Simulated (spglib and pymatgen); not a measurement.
**ErMn6(Sn2Ge)2 structure problem**

A powder of ErMn₆(Sn₂Ge)₂ is hexagonal.

Simulated powder pattern, Ag Kα, λ = 0.560885 Å (kinematic, ideal powder, no thermal factors, no anomalous dispersion; the 18 strongest lines at most, above 1 %, up to 2θ = 30°):

```tsv
2θ (°)	I/Imax (%)
7.88	7.1
12.04	100
13.14	81
13.92	44
14.16	84
14.88	23
15.79	46
16.44	35
17.86	18
19.18	14
20.94	22
21.60	40
22.24	24
23.78	15
24.22	37
25.50	40
27.65	18
28.55	18
```

Q: What lattice and cell parameters give these lines?

A: Centring P, a = b = 5.346 Å, c = 8.665 Å, α = β = 90.00°, γ = 120.00°. Lines: 7.88° (1 0 -1 1), 12.04° (1 1 -2 0), 13.14° (1 0 -1 3), 13.92° (2 0 -2 0), 14.16° (1 1 -2 2), 14.88° (0004), 15.79° (2 0 -2 2), 16.44° (1 1 -2 3)+(1 0 -1 4), 17.86° (2 0 -2 3), 19.18° (1 1 -2 4), 20.94° (3 0 -3 0), 21.60° (2 1 -3 3), 22.24° (3 0 -3 2)+(1 1 -2 5), 23.78° (3 0 -3 3)+(2 1 -3 4), 24.22° (2 2 -4 0), 25.50° (1 1 -2 6)+(3 1 -4 1), 27.65° (3 1 -4 3), 28.55° (2 2 -4 4). The structure behind the pattern has space group P6/mmm (No. 191); the lines alone need not fix it.

Structure: Materials Project mp-1213028, relaxed with DFT. Worked out with spglib and pymatgen to 0.01 Å.
